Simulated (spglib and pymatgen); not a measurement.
Space group Pnma (No. 62); a = 6.5283 Å, b = 4.0321 Å, c = 7.0987 Å, α = 90.00°, β = 90.00°, γ = 90.00°

```json
[
 {"atom": "Zr", "site": "4c", "symmetry": ".m.", "x": "0.4981", "y": "0.2500", "z": "0.2957"},
 {"atom": "Co", "site": "4c", "symmetry": ".m.", "x": "0.1525", "y": "0.2500", "z": "0.5654"},
 {"atom": "Ge", "site": "4c", "symmetry": ".m.", "x": "0.2214", "y": "0.7500", "z": "0.3965"}
]
```

### Question
List all atoms of the conventional cell.

### Answer
12 atoms, in fractional coordinates:

| atom | x | y | z |
|---|---|---|---|
| Zr | 0.0019 | 0.7500 | 0.7957 |
| Zr | 0.4981 | 0.2500 | 0.2957 |
| Zr | 0.5019 | 0.7500 | 0.7043 |
| Zr | 0.9981 | 0.2500 | 0.2043 |
| Co | 0.1525 | 0.2500 | 0.5654 |
| Co | 0.3475 | 0.7500 | 0.0654 |
| Co | 0.6525 | 0.2500 | 0.9346 |
| Co | 0.8475 | 0.7500 | 0.4346 |
| Ge | 0.2214 | 0.7500 | 0.3965 |
| Ge | 0.2786 | 0.2500 | 0.8965 |
| Ge | 0.7214 | 0.7500 | 0.1035 |
| Ge | 0.7786 | 0.2500 | 0.6035 |

Structure: Materials Project mp-1103148, relaxed with DFT. Analysis: spglib and pymatgen, 0.01 Å.
